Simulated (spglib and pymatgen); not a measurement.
**SmGa3Pd: a form to analyse**

Data:

```xyz
5
Lattice="-2.0809 2.0809 5.3753 2.0809 -2.0809 5.3753 2.0809 2.0809 -5.3753" Properties=species:S:1:pos:R:3 pbc="T T T"
Sm     0.0000     0.0000     0.0000
Ga     0.0000     0.0000     6.5991
Ga     0.0000     0.0000     4.1514
Ga     0.0000     2.0809     2.6876
Pd     2.0809     0.0000     2.6876
```

### Question
What is the symmetry of this crystal? Give space group, standard cell and sites.

### Answer
Tetragonal, point group -42m, Pearson symbol tI10; the primitive cell holds 5 atoms. Sites, in one of the equivalent choices of origin:

Space group I-4m2 (No. 119); a = b = 4.1618 Å, c = 10.7505 Å, α = β = γ = 90.00°

| atom | site | symmetry | x | y | z |
|---|---|---|---|---|---|
| Sm | 2a | -4m2 | 0.0000 | 0.0000 | 0.0000 |
| Ga | 4e | 2mm. | 0.0000 | 0.0000 | 0.3862 |
| Ga | 2c | -4m2 | 0.0000 | 0.5000 | 0.2500 |
| Pd | 2d | -4m2 | 0.5000 | 0.0000 | 0.2500 |

Coordinates from mp-1219024 of the Materials Project (computed, not measured). Analysis: spglib and pymatgen, 0.01 Å.
